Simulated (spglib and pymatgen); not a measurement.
This cell was written in a non-standard basis with a shifted origin.

```
CELL_PARAMETERS angstrom
     -9.09081    -3.98720    -1.55496
     -1.52867    -1.01156    -4.67293
      3.62227    -2.76189     2.10890
ATOMIC_POSITIONS crystal
  Ni 0.67447 0.73655 0.39225
  Ni 0.17606 0.40216 0.72664
  Ni 0.41404 0.57768 0.05238
  Ni 0.41404 0.07642 0.55112
  Ni 0.93491 0.39668 0.73212
  Ni 0.41404 0.07642 0.05238
  Ni 0.93491 0.89543 0.73212
  Ni 0.17288 0.07094 0.05786
  Ni 0.93491 0.39668 0.23338
  Pr 0.17447 0.73655 0.39225
  Pr 0.75905 0.01350 0.11530
  Pr 0.58989 0.45960 0.66920
```

Q: Determine the space group and list the independent atoms.

A: Trigonal, point group -3m, Pearson symbol hR12; the primitive cell holds 12 atoms. Sites, in one of the equivalent choices of origin:

Space group R-3m, hexagonal axes (No. 166); a = 5.020 Å, b = 5.020 Å, c = 24.623 Å, α = 90.00°, β = 90.00°, γ = 120.00°

```json
[
 {"atom": "Pr", "site": "6c", "symmetry": "3m", "x": "0.0000", "y": "0.0000", "z": "0.1385"},
 {"atom": "Pr", "site": "3a", "symmetry": "-3m", "x": "0.0000", "y": "0.0000", "z": "0.0000"},
 {"atom": "Ni", "site": "18h", "symmetry": ".m", "x": "0.0008", "y": "0.5004", "z": "0.0799"},
 {"atom": "Ni", "site": "6c", "symmetry": "3m", "x": "0.0000", "y": "0.0000", "z": "0.3328"},
 {"atom": "Ni", "site": "3b", "symmetry": "-3m", "x": "0.0000", "y": "0.0000", "z": "0.5000"}
]
```

Structure: Materials Project mp-1102445, relaxed with DFT. Worked out with spglib and pymatgen to 0.01 Å.
